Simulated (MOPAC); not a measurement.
Input for MOPAC: PM3 on CH6SiSn (SMILES [CH3][Sn][SiH3]), a point of a torsion scan.

```
PM3 1SCF PRECISE CHARGE=0 THREADS=1
CH6SiSn

C      1.81868264 1    -0.10207742 1     0.08968645 1
Sn     0.42209791 1     0.86055883 1    -1.39503488 1
Si    -1.71533012 1     0.14763666 1    -0.06819416 1
H      1.61471209 1    -1.16831333 1     0.18455054 1
H      2.86925960 1     0.00241626 1    -0.18061318 1
H      1.69634856 1     0.33166636 1     1.08180716 1
H     -1.54823248 1    -0.19949117 1     1.35249130 1
H     -2.38714937 1    -1.03677971 1    -0.63560252 1
H     -2.78954614 1     1.15849944 1    -0.04355722 1
```

It printed:

```
*******************************************************************************
 **                                                                           **
 **                              MOPAC v23.2.5                                **
 **                                                                           **
 *******************************************************************************
 ** MOPAC's Digital Object Identifier: https://doi.org/10.5281/zenodo.6511958 **
 **                                                                           **
 ** Please cite the open-source release paper for use of this MOPAC version:  **
 ** J. E. Moussa and J. J. P. Stewart (2026)                                  **
 ** MOPAC: An open-source semiempirical molecular orbital program             **
 ** J. Open Source Softw., 11(119), 8025, https://doi.org/10.21105/joss.08025 **
 *******************************************************************************

                              PM3 CALCULATION RESULTS

 *******************************************************************************
 *  PM3        - The PM3 Hamiltonian to be used
 *
 *
 *
 *                 CHARGE ON SYSTEM = 0
 *
 *
 *
 *  PRECISE    - TIGHTER CRITERIA TO BE USED
 *  1SCF       - DO 1 SCF AND THEN STOP
 *  THREADS=1  - MULTI-THREADING NOT USED
 *  T=         - A TIME OF 172800.0 SECONDS REQUESTED
 *  DUMP=N     - RESTART FILE WRITTEN EVERY 7200.0 SECONDS REQUESTED
 *******************************************************************************
PM3 1SCF PRECISE CHARGE=0 THREADS=1
 CH6SiSn

   ATOM   CHEMICAL          X               Y               Z
  NUMBER   SYMBOL      (ANGSTROMS)     (ANGSTROMS)     (ANGSTROMS)

     1       C          1.81868264  *  -0.10207742  *   0.08968645  *
     2      Sn          0.42209791  *   0.86055883  *  -1.39503488  *
     3      Si         -1.71533012  *   0.14763666  *  -0.06819416  *
     4       H          1.61471209  *  -1.16831333  *   0.18455054  *
     5       H          2.86925960  *   0.00241626  *  -0.18061318  *
     6       H          1.69634856  *   0.33166636  *   1.08180716  *
     7       H         -1.54823248  *  -0.19949117  *   1.35249130  *
     8       H         -2.38714937  *  -1.03677971  *  -0.63560252  *
     9       H         -2.78954614  *   1.15849944  *  -0.04355722  *



          CARTESIAN COORDINATES

    NO.       ATOM           X           Y           Z

     1         C          1.8187     -0.1021      0.0897
     2        Sn          0.4221      0.8606     -1.3950
     3        Si         -1.7153      0.1476     -0.0682
     4         H          1.6147     -1.1683      0.1846
     5         H          2.8693      0.0024     -0.1806
     6         H          1.6963      0.3317      1.0818
     7         H         -1.5482     -0.1995      1.3525
     8         H         -2.3871     -1.0368     -0.6356
     9         H         -2.7895      1.1585     -0.0436

  H: (PM3): J. J. P. STEWART, J. COMP. CHEM. 10, 209 (1989).
  C: (PM3): J. J. P. STEWART, J. COMP. CHEM. 10, 209 (1989).
 Si: (PM3): J. J. P. STEWART, J. COMP. CHEM. 10, 209 (1989).
 Sn: (PM3): J. J. P. STEWART, J. COMP. CHEM. 12, 320-341 (1991).

           Empirical Formula: C H6 Sn Si  =     9 atoms



      MOLECULAR POINT GROUP   :   C1


      RHF CALCULATION, NO. OF DOUBLY OCCUPIED LEVELS = 9


 -------------------------------------------------------------------------------
 PM3 1SCF PRECISE CHARGE=0 THREADS=1
 CH6SiSn



     1SCF WAS SPECIFIED, SO BFGS WAS NOT USED
     SCF FIELD WAS ACHIEVED


                              PM3 CALCULATION
                                                       MOPAC v23.2.5 Linux




          FINAL HEAT OF FORMATION =         35.97178 KCAL/MOL =     150.50595 KJ/MOL


          COSMO AREA              =        140.12 SQUARE ANGSTROMS
          COSMO VOLUME            =        138.44 CUBIC ANGSTROMS

          IONIZATION POTENTIAL    =          8.783300 EV
          HOMO LUMO ENERGIES (EV) =         -8.783 -2.096
          NO. OF FILLED LEVELS    =          9
          MOLECULAR WEIGHT        =        164.8339         POINT GROUP:  C1

          MOLECULAR DIMENSIONS (Angstroms)

            Atom       Atom       Distance
            H     9    H     5     5.77732
            H     7   Sn     2     3.06200
            H     8    H     6     2.75209


          SCF CALCULATIONS        =          1





   ATOM   CHEMICAL          X               Y               Z
  NUMBER   SYMBOL      (ANGSTROMS)     (ANGSTROMS)     (ANGSTROMS)

     1       C          1.81868264  *  -0.10207742  *   0.08968645  *
     2      Sn          0.42209791  *   0.86055883  *  -1.39503488  *
     3      Si         -1.71533012  *   0.14763666  *  -0.06819416  *
     4       H          1.61471209  *  -1.16831333  *   0.18455054  *
     5       H          2.86925960  *   0.00241626  *  -0.18061318  *
     6       H          1.69634856  *   0.33166636  *   1.08180716  *
     7       H         -1.54823248  *  -0.19949117  *   1.35249130  *
     8       H         -2.38714937  *  -1.03677971  *  -0.63560252  *
     9       H         -2.78954614  *   1.15849944  *  -0.04355722  *

                             CARTESIAN COORDINATES

   1    C        1.818682640    -0.102077420     0.089686450
   2   Sn        0.422097910     0.860558830    -1.395034880
   3   Si       -1.715330120     0.147636660    -0.068194160
   4    H        1.614712090    -1.168313330     0.184550540
   5    H        2.869259600     0.002416260    -0.180613180
   6    H        1.696348560     0.331666360     1.081807160
   7    H       -1.548232480    -0.199491170     1.352491300
   8    H       -2.387149370    -1.036779710    -0.635602520
   9    H       -2.789546140     1.158499440    -0.043557220


           Empirical Formula: C H6 Sn Si  =     9 atoms



      MOLECULAR POINT GROUP   :   C1


                  EIGENVALUES
 -28.47682 -16.32602 -13.73039 -13.67308 -12.93526 -11.70034 -11.66627  -9.94363
  -8.78330  -2.09563  -1.18502   0.61120   1.72247   1.97316   2.06518   4.44249
   4.50203   4.52525


              NET ATOMIC CHARGES AND DIPOLE CONTRIBUTIONS

  ATOM NO.   TYPE          CHARGE      No. of ELECS.   s-Pop       p-Pop
    1          C          -0.458990        4.4590     1.21247     3.24652
    2         Sn           0.603751        3.3962     1.83637     1.55988
    3         Si           0.054450        3.9455     1.08893     2.85662
    4          H           0.062071        0.9379     0.93793
    5          H           0.057769        0.9422     0.94223
    6          H           0.062952        0.9370     0.93705
    7          H          -0.130658        1.1307     1.13066
    8          H          -0.123624        1.1236     1.12362
    9          H          -0.127721        1.1277     1.12772
 DIPOLE           X         Y         Z       TOTAL
 POINT-CHG.     2.657     2.542    -4.374     5.714
 HYBRID        -1.199    -2.282     3.739     4.541
 SUM            1.458     0.260    -0.635     1.611


          ATOMIC ORBITAL ELECTRON POPULATIONS

     Atom    s        px        py        pz
    1  C   1.21247   1.08693   1.06013   1.09946
    2 Sn   1.83637   0.65687   0.26856   0.63446
    3 Si   1.08893   1.02771   0.89948   0.92944
    4  H   0.93793
    5  H   0.94223
    6  H   0.93705
    7  H   1.13066
    8  H   1.12362
    9  H   1.12772

 **********************
 *                    *
 * JOB ENDED NORMALLY *
 *                    *
 **********************




 == MOPAC DONE ==
```

The run finished.

Cost: about 0.010 core-seconds (a rough figure).
